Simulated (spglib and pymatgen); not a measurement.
A powder of Nb₄AlC₃ is hexagonal.

Simulated powder pattern, Co Kα, λ = 1.79026 Å (kinematic, ideal powder, no thermal factors, no anomalous dispersion; the 18 strongest lines at most, above 1 %, up to 2θ = 90°):

```
2θ (°)  I/Imax (%)
------  ----------
8.43            57
16.90           21
34.18           11
38.43           12
39.17           40
40.38           24
42.02           42
43.11           39
44.06           66
46.46          100
49.17           14
62.65           13
66.59           20
69.01           45
84.55           20
84.93           36
85.59           10
87.30           17
```

Problem. Assign Miller indices and find the cell.

Solution. Centring P, a = b = 3.1604 Å, c = 24.3654 Å, α = β = 90.00°, γ = 120.00°. Lines: 8.43° (0002), 16.90° (0004), 34.18° (0008), 38.43° (1 0 -1 1), 39.17° (1 0 -1 2), 40.38° (1 0 -1 3), 42.02° (1 0 -1 4), 43.11° (0 0 0 10), 44.06° (1 0 -1 5), 46.46° (1 0 -1 6), 49.17° (1 0 -1 7), 62.65° (1 0 -1 11), 66.59° (1 0 -1 12), 69.01° (1 1 -2 0), 84.55° (1 0 -1 16), 84.93° (1 1 -2 10), 85.59° (2 0 -2 5), 87.30° (2 0 -2 6). The structure behind the pattern has space group P6₃/mmc (No. 194); the lines alone need not fix it.

Coordinates from mp-3103 of the Materials Project (computed, not measured). Worked out with spglib and pymatgen to 0.01 Å.
